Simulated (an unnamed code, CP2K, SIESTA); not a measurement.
## One structure in several programs: InP (P1, 2 atoms in the cell)

Band-structure calculation.

```
CELL_PARAMETERS angstrom
      0.00000     2.95198     2.95198
      2.95198     0.00000     2.95198
      2.95198     2.95198     0.00000
ATOMIC_POSITIONS crystal
  In 0.99855 0.99934 0.99960
  P  0.25145 0.25066 0.25040
```

Shared settings, as the unnamed code writes them: kpoints.mp_grid.grid = 8 8 8; scf.occupations.method = fermi_dirac; scf.occupations.width = 0.05 eV. Potentials and cutoffs stand in the table.

```tsv
code	model	gap along the path (eV)	smallest direct gap (eV)	cutoff
unnamed code	PBE, default PAW files	0.56	0.56	420 eV
CP2K	PBE, GPW, DZVP-MOLOPT-SR-GTH basis, GTH-PBE potentials (GTH_POTENTIALS)	0.52	0.52	grid 500 Ry
SIESTA	GGA PBE, numerical atomic orbitals DZP, PseudoDojo PBE standard norm-conserving potentials (rewritten from UPF to PSML)	0.73	0.73	grid 300 Ry
```

The spread over the programs that give each value: gap along the path within 0.21 eV; smallest direct gap within 0.21 eV.

CP2K and SIESTA use small atom-centred bases, whose incompleteness enters pressures, forces and empty levels differently from a plane-wave cutoff.

The starting cell comes from a database of computed structures (which also holds hypothetical and non-ambient phases and stackings), without a prior relaxation at this level. Its atoms were displaced at random from the sites of space group no. 216.

Left out of this page: Quantum ESPRESSO (not drawn, or without a comparable value); GPAW (unsound by tests on forces, stress, charge or solver warnings).

Keys are those of the unnamed code.
